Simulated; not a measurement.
System: Li3 (charge 0, doublet). It need not be the lowest isomer of its formula. SMILES: [Li][Li][Li]
Coordinates optimised at B3LYP-D3(BJ)/def2-TZVP:
```
Li
Li 1 2.7852
Li 1 2.7852 2 75.11
```
Charge 0, spin multiplicity 2.

Atomisation energy built up term by term with the program (kcal/mol; UHF references for open shells; valence terms freeze the core; atomic spin-orbit terms are left out; no core correlation term is included; no scalar relativity (X2C) term is included). CBS marks a two-point X^-3 extrapolation of the correlation energy; Hartree-Fock from the larger set.

The UHF reference is spin-contaminated (<S^2> 0.48 over the pure value in the largest basis). The T1 diagnostic of CCSD in the largest basis is 0.146, which is high, so the coupled-cluster rows are less sure than usual.

| term | basis | kcal/mol |
|---|---|---|
| Hartree-Fock | def2-QZVPPD | 14.79 |
| CCSD correlation | CBS(def2-TZVPPD,def2-QZVPPD) | 22.14 |
| (T) | CBS(def2-TZVPPD,def2-QZVPPD) | 0.84 |
| sum: De |  | 37.8 |

(T) makes 2.2 % of the CCSD(T) atomisation energy; under 5 % is typical of single-reference molecules.
